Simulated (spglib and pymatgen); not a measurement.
Space group Cmc2₁ (No. 36); a = 4.147 Å, b = 15.787 Å, c = 7.245 Å, α = β = γ = 90.00°

```
atom  site  symmetry       x       y       z
----  ----  --------  ------  ------  ------
Eu      4a       m..  0.0000  0.2945  0.4666
Eu      4a       m..  0.0000  0.5356  0.2984
Zn      4a       m..  0.0000  0.0945  0.6499
P       4a       m..  0.0000  0.0611  0.0008
P       4a       m..  0.0000  0.3321  0.0710
```

Question: Compute the powder pattern for Cu Kα radiation (λ = 1.54184 Å).

Answer: Simulated powder pattern, Cu Kα, λ = 1.54184 Å (kinematic, ideal powder, no thermal factors, no anomalous dispersion; the 30 strongest lines at most, above 1 %, up to 2θ = 90°):

```json
[
 {"2θ (°)": "11.21", "d (Å)": "7.893", "I/Imax (%)": "11", "hkl": "(020)"},
 {"2θ (°)": "22.16", "d (Å)": "4.011", "I/Imax (%)": "34", "hkl": "(110)"},
 {"2θ (°)": "22.53", "d (Å)": "3.947", "I/Imax (%)": "11", "hkl": "(040)"},
 {"2θ (°)": "25.38", "d (Å)": "3.509", "I/Imax (%)": "54", "hkl": "(111)"},
 {"2θ (°)": "25.70", "d (Å)": "3.466", "I/Imax (%)": "59", "hkl": "(041)"},
 {"2θ (°)": "27.08", "d (Å)": "3.292", "I/Imax (%)": "80", "hkl": "(022)"},
 {"2θ (°)": "30.08", "d (Å)": "2.971", "I/Imax (%)": "100", "hkl": "(131)"},
 {"2θ (°)": "33.33", "d (Å)": "2.688", "I/Imax (%)": "53", "hkl": "(112)"},
 {"2θ (°)": "33.58", "d (Å)": "2.669", "I/Imax (%)": "18", "hkl": "(042)"},
 {"2θ (°)": "35.74", "d (Å)": "2.512", "I/Imax (%)": "75", "hkl": "(150)"},
 {"2θ (°)": "36.33", "d (Å)": "2.473", "I/Imax (%)": "28", "hkl": "(061)"},
 {"2θ (°)": "37.12", "d (Å)": "2.422", "I/Imax (%)": "79", "hkl": "(132)"},
 {"2θ (°)": "37.91", "d (Å)": "2.374", "I/Imax (%)": "28", "hkl": "(151)"},
 {"2θ (°)": "39.00", "d (Å)": "2.309", "I/Imax (%)": "34", "hkl": "(023)"},
 {"2θ (°)": "43.65", "d (Å)": "2.074", "I/Imax (%)": "41", "hkl": "(200)"},
 {"2θ (°)": "43.76", "d (Å)": "2.069", "I/Imax (%)": "20", "hkl": "(113)"},
 {"2θ (°)": "47.77", "d (Å)": "1.904", "I/Imax (%)": "22", "hkl": "(081)"},
 {"2θ (°)": "51.35", "d (Å)": "1.779", "I/Imax (%)": "19", "hkl": "(241)"},
 {"2θ (°)": "51.36", "d (Å)": "1.779", "I/Imax (%)": "23", "hkl": "(063)"},
 {"2θ (°)": "51.79", "d (Å)": "1.765", "I/Imax (%)": "10", "hkl": "(024)"},
 {"2θ (°)": "52.13", "d (Å)": "1.755", "I/Imax (%)": "27", "hkl": "(222)"},
 {"2θ (°)": "52.66", "d (Å)": "1.738", "I/Imax (%)": "11", "hkl": "(172)"},
 {"2θ (°)": "55.68", "d (Å)": "1.651", "I/Imax (%)": "14", "hkl": "(114)"},
 {"2θ (°)": "58.05", "d (Å)": "1.589", "I/Imax (%)": "14", "hkl": "(261)"},
 {"2θ (°)": "58.29", "d (Å)": "1.583", "I/Imax (%)": "10", "hkl": "(134)"},
 {"2θ (°)": "58.54", "d (Å)": "1.577", "I/Imax (%)": "17", "hkl": "(191)"},
 {"2θ (°)": "59.96", "d (Å)": "1.543", "I/Imax (%)": "19", "hkl": "(223)"},
 {"2θ (°)": "60.44", "d (Å)": "1.532", "I/Imax (%)": "23", "hkl": "(173)"},
 {"2θ (°)": "66.69", "d (Å)": "1.402", "I/Imax (%)": "16", "hkl": "(281)"},
 {"2θ (°)": "69.63", "d (Å)": "1.350", "I/Imax (%)": "18", "hkl": "(263)"}
]
```

Structure: Materials Project mp-1078980, relaxed with DFT. By spglib and pymatgen, symprec 0.01 Å.
